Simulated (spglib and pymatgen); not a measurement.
KV₂Fe(AgO₄)₂: a form to analyse

```yaml
crystal:
  lattice:
    - [5.53628, 0.00000, 0.00000]
    - [-2.76814, 4.79456, 0.00000]
    - [0.00000, 0.00000, 7.47332]
  atoms:
    - { symbol: K, position: [0.00000, 0.00000, 0.50000] }
    - { symbol: V, position: [0.66667, 0.33333, 0.76700] }
    - { symbol: V, position: [0.33333, 0.66667, 0.23300] }
    - { symbol: Fe, position: [0.00000, 0.00000, 0.00000] }
    - { symbol: Ag, position: [0.66667, 0.33333, 0.22800] }
    - { symbol: Ag, position: [0.33333, 0.66667, 0.77200] }
    - { symbol: O, position: [0.66667, 0.33333, 0.54120] }
    - { symbol: O, position: [0.33333, 0.66667, 0.45880] }
    - { symbol: O, position: [0.32880, 0.07785, 0.84020] }
    - { symbol: O, position: [0.67120, 0.92215, 0.15980] }
    - { symbol: O, position: [0.74905, 0.67120, 0.84020] }
    - { symbol: O, position: [0.25095, 0.32880, 0.15980] }
    - { symbol: O, position: [0.92215, 0.25095, 0.84020] }
    - { symbol: O, position: [0.07785, 0.74905, 0.15980] }
```

Q: Compute the reciprocal basis b1, b2, b3 (a_i·b_j = 2π δ_ij).

A: rows in 1/Å:
```
1.1349  0.6552  0.0000
0.0000  1.3105  0.0000
0.0000  0.0000  0.8407
```

Zone volume 1.250 Å⁻³.

Q: How many irreducible k-points remain of a Γ-centred 12×12×6 mesh, with time reversal?

A: 152 of 864.

Structure: Materials Project mp-1103811, relaxed with DFT. Analysis: spglib and pymatgen, 0.01 Å.
